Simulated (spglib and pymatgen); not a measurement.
**Sc₅(Si₅Ir₂)₂ in P4/mbm**

Space group P4/mbm (No. 127); a = b = 12.352 Å, c = 4.093 Å, α = β = γ = 90.00°

| atom | site | symmetry | x | y | z |
|---|---|---|---|---|---|
| Sc | 4h | m.2m | 0.3841 | 0.1159 | 0.5000 |
| Sc | 4h | m.2m | 0.1730 | 0.3270 | 0.5000 |
| Sc | 2a | 4/m.. | 0.0000 | 0.0000 | 0.0000 |
| Si | 4g | m.2m | 0.0659 | 0.4341 | 0.0000 |
| Si | 8i | m.. | 0.2004 | 0.1660 | 0.0000 |
| Si | 8j | m.. | 0.0063 | 0.1517 | 0.5000 |
| Ir | 8i | m.. | 0.0191 | 0.2461 | 0.0000 |

What layers does a cut along (001) meet, and what is the surface unit cell?

Surface mesh 12.352 Å × 12.352 Å, angle 90.0°, area 152.56 Å². The stacking repeats (up to a lateral shift) every 4.093 Å. Layers (atoms within 0.1 Å grouped), per mesh:

| layer | height (Å) | atoms | gap to next (Å) |
|---|---|---|---|
| 1 | 0.00 | Sc8 Si8 | 2.05 |
| 2 | 2.05 | Ir8 Sc2 Si12 | 2.05 |

The structure is the DFT-relaxed one (GGA, GGA+U or r2SCAN) of Materials Project entry mp-1195748. By spglib and pymatgen, symprec 0.01 Å.
